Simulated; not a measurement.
Series CXY, Y = H, computed as singlets and as triplets. Isolated molecules, 0 K electronic values unless said otherwise. One relaxed conformer stands for each flexible species; it need not be the lowest. Strings in code marks are SMILES.

Quantity: adiabatic spin-state energy, in kcal/mol. The DFT solution of `[CH]Cl` and `[CH]F` is unstable or spin-contaminated; the geometry comes from it.

Level 1: PBE0/cc-pVTZ // PBE0-D3(BJ)/def2-TZVP
Level 2: r2SCAN/cc-pVTZ // PBE0-D3(BJ)/def2-TZVP
Level 3: r2SCAN0/cc-pVTZ // PBE0-D3(BJ)/def2-TZVP

| species | level 2 | level 3 |
|---|---|---|
| `[CH]Cl`: multiplicity 3 minus multiplicity 1 | -4.30 | -6.52 |
| `[CH]S`: multiplicity 3 minus multiplicity 1 | 10.0 | 7.22 |
| `[CH]F`: multiplicity 3 minus multiplicity 1 | 2.90 | 1.39 |

Task: What does level 1 give for each?

Result: 
- `[CH]Cl`: multiplicity 3 minus multiplicity 1: -0.94
- `[CH]S`: multiplicity 3 minus multiplicity 1: 12.3
- `[CH]F`: multiplicity 3 minus multiplicity 1: 7.07
